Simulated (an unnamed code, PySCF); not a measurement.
Gas-phase reaction in SMILES: C=CCB(OC)OC [dimethoxy(prop-2-enyl)borane] + 2 B (BH3) + 2 C (CH4) + 2 O (H2O) -> BC (CH5B) [methylborane] + 2 BO (H3BO) [borinic acid] + C=C (C2H4) + CC (C2H6) + 2 CO (CH4O)
Structures are relaxed separately at B3LYP-D3(BJ)/def2-TZVP in the unnamed code, one conformer each, not searched for the lowest. Frequencies are from the unnamed code or PySCF.

Property: bond separation energy (enthalpy at 298 K, with B3LYP-D3(BJ) rigid-rotor harmonic-oscillator terms), in kJ/mol. Valence correlation only, unless marked. Spin-orbit coupling is left out. No relativistic terms. Basis-set limits of correlation are two-point, X^-3; Hartree-Fock from the larger set. The bracket is a focal-point correction in the basis named.

Level to compare with: RI-MP2/CBS(cc-pVTZ,cc-pVQZ)+[CCSD(T)-MP2]/cc-pVTZ (unnamed code), 25.1 kJ/mol. It is a level with limits of its own, and the differences hold the functionals' basis error too.

### Question
Rank these functionals by how close they come to RI-MP2/CBS(cc-pVTZ,cc-pVQZ)+[CCSD(T)-MP2]/cc-pVTZ, closest first: SVWN5/def2-TZVPD (unnamed code); B97M-V/def2-TZVPD (unnamed code); wB97M-V/def2-TZVPD (unnamed code).

### Answer
B97M-V/def2-TZVPD (meta-GGA with VV10, 24.6 kJ/mol, difference -0.5), wB97M-V/def2-TZVPD (range-separated hybrid meta-GGA with VV10, 20.3 kJ/mol, difference -4.8), SVWN5/def2-TZVPD (LDA, 15.1 kJ/mol, difference -10.0)
